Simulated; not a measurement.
Species: H$_{2}$Al, SMILES `[AlH2]` (charge 0, multiplicity 2).

Give a relaxed geometry from PBE0-D3(BJ)/def2-TZVP.

the end point of this relaxation (outside a Z-matrix the atoms follow the SMILES, hydrogens last).
Cartesian coordinates (Å) in one orientation:
```xyz
3

Al     0.000     0.549     0.000
H     -1.374    -0.275     0.000
H      1.374    -0.274     0.000
```
